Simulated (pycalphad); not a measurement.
Phase fractions of Al-86.75Mg-7.25Li (wt.%)

Computed with pycalphad from the COST 507 light-alloy database (1999), at 1 atm. The database dates from 1999; later assessments differ in places, in temperatures and in the compounds included. Phase fractions are per mole of atoms. Kinetics are ignored, which matters at the lower temperatures.

```
T (°C)  LIQUID  HCP_A3  BCC_A2   ALLI
------  ------  ------  ------  -----
577      1.000       -       -      -
527      0.432   0.494   0.074      -
477      0.158   0.586   0.256      -
427          -   0.690   0.286  0.024
377          -   0.785   0.154  0.062
327          -   0.831   0.085  0.085
277          -   0.849   0.053  0.097
227          -   0.853   0.043  0.104
177          -   0.849   0.044  0.107
127          -   0.839   0.053  0.108
77           -   0.826   0.066  0.108
```

Database names, with the compositions (at.%) that they take in these runs: ALLI: Li 50 Al 42 Mg 7. BCC_A2 is bcc; HCP_A3 is hcp.
